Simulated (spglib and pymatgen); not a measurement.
TbAsPd in Pnma

Space group Pnma (No. 62); a = 7.087 Å, b = 4.134 Å, c = 7.916 Å, α = β = γ = 90.00°

```
atom  site  symmetry       x       y       z
----  ----  --------  ------  ------  ------
Tb      4c       .m.  0.0291  0.2500  0.8069
As      4c       .m.  0.2494  0.2500  0.1190
Pd      4c       .m.  0.1452  0.2500  0.4369
```

Question: Decompose the zone-centre vibrations into irreducible representations and say which are IR or Raman active.

Answer: Point group mmm, 12 atoms in the primitive cell, 36 modes. Γ = 6Ag + 3B1g + 6B2g + 3B3g + 3Au + 6B1u + 3B2u + 6B3u. Acoustic: B1u + B2u + B3u. IR active: 5B1u + 2B2u + 5B3u. Raman active: 6Ag + 3B1g + 6B2g + 3B3g. Silent: 3Au. (Labels as in phonopy's character tables, standard setting.)

The structure is the DFT-relaxed one (GGA, GGA+U or r2SCAN) of Materials Project entry mp-1101946. Analysis: spglib and pymatgen, 0.01 Å.
